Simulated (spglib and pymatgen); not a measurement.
Film: LaIn5Co, P4/mmm (No. 123), a = b = 4.6372 Å, c = 7.6402 Å, α = β = γ = 90.00°.

Substrate: GaAs, F-43m (No. 216), a = b = c = 5.7502 Å, α = β = γ = 90.00°; face (001).

### Question
Find a small coincidence cell for low-index faces of LaIn5Co on GaAs (001), and its misfit.

### Answer
This is not unique; one that fits is lattice matching after Zur and McGill, cells up to 250 Å², about 3 % in length and 1 % in angle, strain as put on the film; geometry alone, chemistry at the interface ignored.

| film face | film meshes | substrate meshes | area (Å²) | side 1 (Å) | side 2 (Å) | angle (°) | strain 1 (%) | strain 2 (%) |
|---|---|---|---|---|---|---|---|---|
| (001) | 4 | 5 | 82.7 | 9.09 | 9.09 | 90.0 | -2.0 | -2.0 |
| (100) | none | – | – | – | – | – | – | – |
| (110) | none | – | – | – | – | – | – | – |
| (101) | 2 | 5 | 82.7 | 9.09 | 9.09 | 90.0 | +1.7 | -2.0 |

GaAs: The structure is the DFT-relaxed one (GGA, GGA+U or r2SCAN) of Materials Project entry mp-2534.

The structure is the DFT-relaxed one (GGA, GGA+U or r2SCAN) of Materials Project entry mp-21414. By spglib and pymatgen, symprec 0.01 Å.
